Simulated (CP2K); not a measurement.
Worked example: self-consistent single point of SrTe (Fm-3m, 2 atoms in the cell) in CP2K.

Method of the run: CP2K 2026.2 with LDA (Pade form), GPW, DZVP-MOLOPT-SR-GTH basis, GTH-PADE potentials (GTH_POTENTIALS).

```xyz
2
Lattice="4.8004 0.0000 0.0000 2.4002 4.1573 0.0000 2.4002 1.3858 3.9195" Properties=species:S:1:pos:R:3 pbc="T T T"
Sr     0.0000     0.0000     0.0000
Te     4.8004     2.7715     1.9598
```

Reference input (self-consistent single point, DFT PBE, GPW, DZVP-MOLOPT-SR-GTH basis, GTH-PBE potentials (GTH_POTENTIALS)): CUTOFF = 500 Ry; REL_CUTOFF = 50 Ry; KPOINTS/SCHEME = MONKHORST-PACK 9 9 9; XC_FUNCTIONAL = PBE; Sr/BASIS_SET = DZVP-MOLOPT-SR-GTH; Sr/POTENTIAL = GTH-PBE-q10; Te/BASIS_SET = DZVP-MOLOPT-SR-GTH; Te/POTENTIAL = GTH-PBE-q6; METHOD = GPW; EPS_DEFAULT = 1e-10; NGRIDS = 5; SCF_GUESS = ATOMIC. This run's input differs from it in these lines:

```diff
@@ -39,3 +39,3 @@
     &XC
-      &XC_FUNCTIONAL PBE
+      &XC_FUNCTIONAL PADE
       &END XC_FUNCTIONAL
@@ -70,3 +70,3 @@
       BASIS_SET DZVP-MOLOPT-SR-GTH
-      POTENTIAL GTH-PBE-q10
+      POTENTIAL GTH-PADE-q10
     &END KIND
@@ -74,3 +74,3 @@
       BASIS_SET DZVP-MOLOPT-SR-GTH
-      POTENTIAL GTH-PBE-q6
+      POTENTIAL GTH-PADE-q6
     &END KIND
```

Output (repeated stretches shortened):

```
 SCF WAVEFUNCTION OPTIMIZATION

  Step     Update method      Time    Convergence         Total energy    Change
     1 NoMix/Diag. 0.40E+00      -     1.83993630       -39.1394331409 -3.91E+01
     2 Broy./Diag. 0.40E+00      -     0.02265257       -39.0212277199  1.18E-01
     3 Broy./Diag. 0.40E+00      -     0.08657678       -38.9949892284  2.62E-02
     4 Broy./Diag. 0.40E+00      -     0.00224730       -39.0787585854 -8.38E-02
     5 Broy./Diag. 0.40E+00      -     0.00231486       -39.0930224686 -1.43E-02
     6 Broy./Diag. 0.40E+00      -     0.00099609       -39.0908673290  2.16E-03
   [... 6 lines left out ...]
    13 Broy./Diag. 0.40E+00      -     0.00000089       -39.0849495011  7.54E-06
    14 Broy./Diag. 0.40E+00      -     0.00000014       -39.0849482928  1.21E-06
    15 Broy./Diag. 0.40E+00      -     0.00000014       -39.0849485578 -2.65E-07
    16 Broy./Diag. 0.40E+00      -     0.00000005       -39.0849486897 -1.32E-07
  *** SCF run converged in    16 steps ***

  Overlap energy of the core charge distribution:               0.00000000000000
  Self energy of the core charge distribution:                -76.43133524945873
  Core Hamiltonian energy:                                     16.27741288880915
  Hartree energy:                                              27.15866025169978
  Exchange-correlation energy:                                 -6.08968658079063

  Total energy:                                               -39.08494868974042

                     Mulliken Population Analysis

 #  Atom  Element  Kind  Atomic population                           Net charge
       1     Sr       1          9.462456                              0.537544
       2     Te       2          6.537544                             -0.537544
   [... lines left out ...]

 STRESS| Analytical stress tensor [bar]
 STRESS|                        x                   y                   z
 STRESS|      x       -3.44919105613E+04   2.56431398094E-02   1.81324417721E-02
 STRESS|      y        2.56431398094E-02  -3.44913368233E+04   3.91272599572E-01
 STRESS|      z        1.81324417721E-02   3.91272599572E-01  -3.44916414116E+04
 STRESS| 1/3 Trace                                            -3.44916295987E+04
```

The run converged in 16 iterations. Against the reference run the pressure goes from -0.84 to -3.45 GPa and the gap on the mesh goes from 2.265 to 2.159 eV.

The starting cell comes from a database of computed structures (which also holds hypothetical and non-ambient phases and stackings), without a prior relaxation at this level. Its lattice was rescaled by a random factor within 2.5 % of one. Spin-orbit coupling is off. Values carry the incompleteness of an atom-centred basis. With a pressure of about -3 GPa the cell is away from its equilibrium volume at this level.

Cost on one core of a shared machine: roughly 40 s.
